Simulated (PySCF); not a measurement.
Gas-phase reaction: 2 CF₄ = 2 CF + 3 F₂

Energies from PySCF, thermal terms from the rigid-rotor harmonic-oscillator model, ideal gas at 1 bar. The comparison is the NASA 1993 polynomial table, which mixes measured and estimated data. After a fit of one offset per element over all species, the range-separated, M06-2X, PBE0/def2-QZVP and CCSD(T)/def2-TZVPP enthalpies, where run, lie to one side of the table for CF (-15 kJ/mol): a fault of the table's entry, another state or a shared error of the levels is possible; this was not checked at source. † marks an energy on the PBE0/def2-TZVP geometry and frequencies; other levels use their own. MP2 and CCSD(T) freeze the core. 6-31G* has spherical d functions here. Open shells (unrestricted): CF (multiplicity 2, electronic degeneracy 4); the rest are closed-shell singlets. Spin-orbit splitting is ignored; it lowers the true energy and changes the entropy of CF. B3LYP is the form with VWN-RPA correlation. MP2 isn't extrapolated to the basis-set limit; its ΔH°(298 K) is 2511.4 kJ in def2-SVP and 2469.0 kJ in def2-TZVPP. CCSD(T) isn't extrapolated to the basis-set limit; its ΔH°(298 K) is 2386.8 kJ in def2-SVP and 2343.6 kJ in def2-TZVPP. The harmonic model lacks anharmonicity and excited electronic states, which grow with temperature; levels with a mode under 35 cm⁻¹ are left out. The table's entry may be an old estimate for CF (not checked at source).

| level | ΔH°(298 K), kJ | minus table | ΔG°(600 K), kJ |
|---|---|---|---|
| table | 2376.7 | - | 2067.5 |
| B3LYP/6-31G* | 2351.0 | -25.7 | 2043.6 |
| CCSD(T)/def2-TZVPP† | 2343.6 | -33.1 | 2036.3 |
| HF/6-31G* | 2381.2 | 4.5 | 2071.3 |
| HF/def2-TZVP† | 2352.8 | -23.9 | 2045.5 |
| M06-2X/def2-TZVP† | 2447.0 | 70.3 | 2139.7 |
| MP2/def2-TZVPP† | 2469.0 | 92.3 | 2161.7 |
| PBE0/def2-TZVP | 2401.7 | 25.0 | 2094.4 |
| LDA/def2-TZVP† | 2593.7 | 217.0 | 2286.4 |
